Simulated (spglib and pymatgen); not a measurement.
# Dy₂Tl: a form to analyse

Dy2Tl: hexagonal, a = 5.3700 Å, b = 5.3700 Å, c = 6.6806 Å, α = 90.00°, β = 90.00°, γ = 120.00°.

Question: Give the spacings of the planes (2 -1 0) and (310) and the angle between them.

Answer: d(2 -1 0) = 2.685 Å, d(310) = 1.290 Å, angle between normals 43.9°; both lie in the zone [001].

Question: Compute d for (001) and (0 3 -1) and their interplanar angle.

Answer: d(001) = 6.681 Å, d(0 3 -1) = 1.510 Å, angle between normals 103.1°; both lie in the zone [-1 0 0].

Question: Give the spacings of the planes (210) and (102) and the angle between them.

Answer: d(210) = 1.758 Å, d(102) = 2.713 Å, angle between normals 56.5°; both lie in the zone [2 -4 -1].

Structure: Materials Project mp-30625, relaxed with DFT. (spglib and pymatgen; tolerance 0.01 Å.)
